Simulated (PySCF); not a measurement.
Gas-phase reaction: BO + Cl2 ⇌ BCl + ClO

Energies from PySCF, thermal terms from the rigid-rotor harmonic-oscillator model, ideal gas at 1 bar. Table values come from the NASA 1993 polynomials. After a fit of one offset per element over all species, the range-separated, M06-2X, PBE0/def2-QZVP and CCSD(T)/def2-TZVPP enthalpies, where run, lie to one side of the table for BO (+18 kJ/mol), BCl (+35 kJ/mol): a fault of the table's entry, another state or a shared error of the levels is possible; this was not checked at source. † marks an energy on the PBE0/def2-TZVP geometry and frequencies; other levels use their own. Open shells (unrestricted): BO (multiplicity 2), ClO (multiplicity 2); the rest are closed-shell singlets. Spin-orbit splitting is ignored; it lowers the true energy and changes the entropy of ClO. For this reaction the table lies outside the span of B3LYP, M06-2X, PBE0, r2SCAN, ωB97M-V, ωB97X-V in their largest bases here; which side is off was not settled. The table's entry may be an old estimate for BO, BCl, ClO (not checked at source).

| level | ΔH°(298 K), kJ |
|---|---|
| table | 242.6 |
| BLYP/def2-TZVP† | 261.0 |
| M06-2X/def2-TZVP† | [?] |
| PBE/def2-SVP | [?] |
| PBE0/def2-TZVP | 266.1 |
| ωB97M-V/def2-TZVP† | [?] |
| ωB97X-V/def2-TZVP† | 251.9 |

**Question.** Complete the blanks.

**Answer.** 
- M06-2X/def2-TZVP†, ΔH°(298 K), kJ: 287.8
- PBE/def2-SVP, ΔH°(298 K), kJ: 279.9
- ωB97M-V/def2-TZVP†, ΔH°(298 K), kJ: 255.2
